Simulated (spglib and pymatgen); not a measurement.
Film: Ca3Cu2(BrO2)2, I4/mmm (No. 139), a = b = 3.8795 Å, c = 23.9180 Å, α = β = γ = 90.00°.

Substrate: Cu, Fm-3m (No. 225), a = b = c = 3.5774 Å, α = β = γ = 90.00°; face (110).

Problem. How well do low-index faces of Ca3Cu2(BrO2)2 match Cu (110)? Give a small common cell within about 3 % in length and 1 % in angle.

Solution. One answer among several that fit: lattice matching after Zur and McGill, cells up to 250 Å², about 3 % in length and 1 % in angle, strain as put on the film; geometry alone, chemistry at the interface ignored.

```tsv
film face	film meshes	substrate meshes	area (Å²)	side 1 (Å)	side 2 (Å)	angle (°)	strain 1 (%)	strain 2 (%)
(001)	12	20	181.0	8.76	20.71	86.0	+1.0	-0.9
(100)	none	–	–	–	–	–	–	–
(110)	2	15	135.7	11.03	12.65	76.7	+0.5	+3.1
(101)	5	25	226.2	13.14	17.89	74.2	-2.2	-1.7
```

Cu: Structure: Materials Project mp-30, relaxed with DFT.

Structure: Materials Project mp-545706, relaxed with DFT. Worked out with spglib and pymatgen to 0.01 Å.
